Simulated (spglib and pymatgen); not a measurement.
Simulated powder pattern, Co Kα, λ = 1.79026 Å (kinematic, ideal powder, no thermal factors, no anomalous dispersion; the 14 strongest lines at most, above 1 %, up to 2θ = 90°):

| 2θ (°) | I/Imax (%) |
|---|---|
| 12.53 | 51 |
| 25.22 | 18 |
| 32.11 | 17 |
| 34.60 | 100 |
| 38.23 | 19 |
| 41.26 | 44 |
| 50.76 | 20 |
| 57.25 | 27 |
| 62.24 | 24 |
| 63.53 | 9.7 |
| 68.65 | 15 |
| 70.94 | 20 |
| 72.98 | 9.2 |
| 89.61 | 9.5 |

**Question.** To which candidate does the pattern belong?
A) Ce2C(NO)2, P-3m1 (No. 164), a = b = 3.9174 Å, c = 8.3612 Å, α = β = 90.00°, γ = 120.00°
B) Dy2C(NO)2, P-3m1 (No. 164), a = b = 3.7369 Å, c = 8.2014 Å, α = β = 90.00°, γ = 120.00°
C) Y2C(NO)2, P-3m1 (No. 164), a = b = 3.6990 Å, c = 8.1689 Å, α = β = 90.00°, γ = 120.00°
D) RbCNO, Ima2 (No. 46), a = 7.5322 Å, b = 6.3857 Å, c = 6.4116 Å, α = β = γ = 90.00°

**Answer.** B, Dy2C(NO)2, P-3m1 (No. 164), a = b = 3.7369 Å, c = 8.2014 Å, α = β = 90.00°, γ = 120.00°

Other candidates: Ce2C(NO)2, DFT-relaxed, Materials Project mp-1025352; RbCNO, DFT-relaxed, Materials Project mp-1219568; Y2C(NO)2, DFT-relaxed, Materials Project mp-546864.

Coordinates from mp-13038 of the Materials Project (computed, not measured). By spglib and pymatgen, symprec 0.01 Å.
